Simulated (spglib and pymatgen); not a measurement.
**AlAu₂ in Pnnm**

```cif
data_Al10Au20
_chemical_formula_sum 'Al10 Au20'
_space_group_name_H-M_alt 'Pnnm'
_space_group_IT_number 58
_space_group_name_Hall '-P 2 2n'
_cell_length_a 8.89482
_cell_length_b 17.21672
_cell_length_c 3.21506
_cell_angle_alpha 90.000
_cell_angle_beta 90.000
_cell_angle_gamma 90.000
loop_
_atom_site_label
_atom_site_type_symbol
_atom_site_symmetry_multiplicity
_atom_site_Wyckoff_symbol
_atom_site_fract_x
_atom_site_fract_y
_atom_site_fract_z
_atom_site_occupancy
Al1 Al 2 a 0.00000 0.00000 0.00000 1
Al2 Al 4 g 0.02100 0.79790 0.00000 1
Al3 Al 4 g 0.02880 0.40160 0.00000 1
Au1 Au 4 g 0.34450 0.01430 0.00000 1
Au2 Au 4 g 0.36160 0.18640 0.00000 1
Au3 Au 4 g 0.32620 0.40460 0.00000 1
Au4 Au 4 g 0.13490 0.10680 0.50000 1
Au5 Au 4 g 0.66970 0.21270 0.00000 1
```

### Question
Decompose the zone-centre vibrations into irreducible representations and say which are IR or Raman active.

### Answer
Point group mmm, 30 atoms in the primitive cell, 90 modes. Γ = 14Ag + 14B1g + 7B2g + 7B3g + 8Au + 8B1u + 16B2u + 16B3u. Acoustic: B1u + B2u + B3u. IR active: 7B1u + 15B2u + 15B3u. Raman active: 14Ag + 14B1g + 7B2g + 7B3g. Silent: 8Au. (Labels as in phonopy's character tables, standard setting.)

The structure is the DFT-relaxed one (GGA, GGA+U or r2SCAN) of Materials Project entry mp-30550. By spglib and pymatgen, symprec 0.01 Å.
